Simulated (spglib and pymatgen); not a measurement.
```
CELL_PARAMETERS angstrom
      8.94319     0.00000     0.00000
     -4.47160     7.74503     0.00000
      0.00000     0.00000     3.96601
ATOMIC_POSITIONS crystal
  K  0.40413 0.00000 0.50000
  K  0.59587 0.59587 0.50000
  K  0.00000 0.40413 0.50000
  Nb 0.75298 0.00000 0.00000
  Nb 0.24702 0.24702 0.00000
  Nb 0.00000 0.75298 0.00000
  B  0.66667 0.33333 0.00000
  B  0.33333 0.66667 0.00000
  O  0.18963 0.68551 0.00000
  O  0.49589 0.81037 0.00000
  O  0.31449 0.50411 0.00000
  O  0.68551 0.18963 0.00000
  O  0.81037 0.49589 0.00000
  O  0.50411 0.31449 0.00000
  O  0.73563 0.00000 0.50000
  O  0.26437 0.26437 0.50000
  O  0.00000 0.73563 0.50000
  O  0.17792 0.00000 0.00000
  O  0.82208 0.82208 0.00000
  O  0.00000 0.17792 0.00000
```

Question: Give it as an XYZ file.

Answer: 
```xyz
20
Lattice="8.9432 0.0000 0.0000 -4.4716 7.7450 0.0000 0.0000 0.0000 3.9660" Properties=species:S:1:pos:R:3 pbc="T T T"
K      3.6143     0.0000     1.9830
K      2.6645     4.6150     1.9830
K     -1.8071     3.1300     1.9830
Nb     6.7341     0.0000     0.0000
Nb     1.1046     1.9131     0.0000
Nb    -3.3670     5.8319     0.0000
B      4.4716     2.5817     0.0000
B      0.0000     5.1634     0.0000
O     -1.3695     5.3093     0.0000
O      0.8111     6.2764     0.0000
O      0.5583     3.9044     0.0000
O      5.2827     1.4687     0.0000
O      5.0299     3.8407     0.0000
O      3.1021     2.4357     0.0000
O      6.5789     0.0000     1.9830
O      1.1821     2.0475     1.9830
O     -3.2895     5.6975     1.9830
O      1.5912     0.0000     0.0000
O      3.6760     6.3670     0.0000
O     -0.7956     1.3780     0.0000
```

The structure is the DFT-relaxed one (GGA, GGA+U or r2SCAN) of Materials Project entry mp-15248. Analysis: spglib and pymatgen, 0.01 Å.
